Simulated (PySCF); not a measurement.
Metal–ligand bonds in Zn(NH2)1–Y. Gas-phase values, no solvent. One relaxed conformer stands for each flexible species; it need not be the lowest. Multiplicities are imposed; where one is given, others were not computed. Strings in code marks are SMILES.

Method: PBE-D3(BJ)/def2-TZVP // TPSS-D3(BJ)/def2-SVP run with PySCF. 

```tsv
species	charge on the central atom (meta-Löwdin) (e)	coordination number	charge on the central atom (Mulliken) (e)
ligand removed as a radical ([Zn(NH2)])	0.52	1	0.17
Y = Cl ([Zn(NH2)(Cl)])	1.13	2	0.43
Y = F ([Zn(NH2)(F)])	1.20	2	0.55
Y = OH ([Zn(NH2)(OH)])	1.14	2	0.40
Y = NH2 ([Zn(NH2)2])	1.07	2	0.35
Y = CH3	1.03	2	0.33
Y = N(CH3)2	1.07	2	0.20
free radical OH	–	–	–
free radical NH2	–	–	–
free radical CH3 (`[CH3]`)	–	–	–
free radical OCH3 (`C[O]`)	–	–	–
free radical N(CH3)2 (`C[N]C`)	–	–	–
```
